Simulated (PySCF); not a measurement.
Gas-phase reaction: AlHCl2 + AlClF2 + Cl ⇌ 2 AlCl2F + H

Computed with PySCF and rigid-rotor harmonic-oscillator thermochemistry at 1 bar. † marks an energy on the PBE0/def2-TZVP geometry and frequencies; other levels use their own. MP2 and CCSD(T) freeze the core. 6-31G* has spherical d functions here. Open shells (unrestricted): Cl (multiplicity 2, electronic degeneracy 6), H (multiplicity 2); the rest are closed-shell singlets. Spin-orbit splitting is ignored; it lowers the true energy and changes the entropy of Cl. B3LYP is the form with VWN-RPA correlation. AlHCl2: computed as isolated molecules; such fragments, hydroxides, amides, oligomers or adducts are transient or little studied in the gas. MP2 isn't extrapolated to the basis-set limit; its ΔH°(298 K) is -143.5 kJ in def2-SVP and -156.0 kJ in def2-TZVPP. CCSD(T) isn't extrapolated to the basis-set limit; its ΔH°(298 K) is -116.6 kJ in def2-SVP and -124.9 kJ in def2-TZVPP. The harmonic model lacks anharmonicity and excited electronic states, which grow with temperature; levels with a mode under 35 cm⁻¹ are left out.

ΔH° and ΔS° at 298 K: B3LYP/6-31G* -110 kJ, -19 J/K; CCSD(T)/def2-SVP† -117 kJ, -19 J/K; CCSD(T)/def2-TZVPP† -125 kJ, -19 J/K; MP2/def2-TZVPP† -156 kJ, -19 J/K; ωB97M-V/def2-TZVP† -138 kJ, -19 J/K.

**Question.** With the heat capacities included, give log10 K (1 bar) at 1000, 1200, 1600, 2000, 2500 K from B3LYP/6-31G*, CCSD(T)/def2-SVP†, CCSD(T)/def2-TZVPP†, MP2/def2-TZVPP†, ωB97M-V/def2-TZVP†.

**Answer.** 
| T (K) | B3LYP/6-31G* | CCSD(T)/def2-SVP† | CCSD(T)/def2-TZVPP† | MP2/def2-TZVPP† | ωB97M-V/def2-TZVP† |
|---|---|---|---|---|---|
| 1000 | 5.0 | 5.3 | 5.7 | 7.4 | 6.4 |
| 1200 | 4.1 | 4.3 | 4.7 | 6.1 | 5.3 |
| 1600 | 2.9 | 3.1 | 3.4 | 4.4 | 3.8 |
| 2000 | 2.3 | 2.4 | 2.6 | 3.5 | 3.0 |
| 2500 | 1.7 | 1.9 | 2.0 | 2.7 | 2.3 |
